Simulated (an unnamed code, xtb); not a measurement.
One start, two levels: CAl3, start arrangement: centred triangle, atoms in the order Al-Al-C-Al.

```xyz
4

Al     0.0000     0.0000     0.0000
Al    -0.1176     1.6394    -1.5048
C     -1.7737    -0.4872     1.2578
Al     1.8913    -1.1522     0.2469
```
Charge 0, spin multiplicity 2.

With GFN2-xTB as run in xtb the first stationary point (minimum) lies 69.6 kcal/mol below the start; the atoms rearrange to a network that is planar, 4 bonds (2 Al with 2 neighbours, 1 Al with 3 neighbours, 1 C with 1 neighbour); point group C2v.

### Question
What does PBE-D3(BJ)/def2-TZVP, unrestricted as run in the unnamed code give from the same start?

### Answer
A different structure: the first stationary point (minimum) lies 91.9 kcal/mol below the start; the atoms rearrange to a network that is a trans-bent chain Al–Al–C–Al; point group Cs.
Distances (Å): Al1–Al2 2.792, Al1–C3 1.846, C3–Al4 1.841; angles (°): Al2–Al1–C3 154.1, Al1–C3–Al4 104.7. The multiplicity was held at 2; other spin states were not compared, and one may lie lower.
GFN2-xTB: This xTB method has no spin polarisation; the multiplicity only sets the occupations.
PBE-D3(BJ): Another start of this set ends 11.9 kcal/mol lower at this level (planar, 4 bonds (3 Al with 2 neighbours, 1 C with 2 neighbours); C2v).
PBE-D3(BJ): <S²> = 0.78. Bonds are judged by distance (1.2 times the sum of covalent radii, 1.32 for bridging hydrogen, 1.5 where pieces are held stiffly; atoms across a flat four-ring of two O, N, S or halogen bridges, and doubly bridged s-block atoms, are not joined).
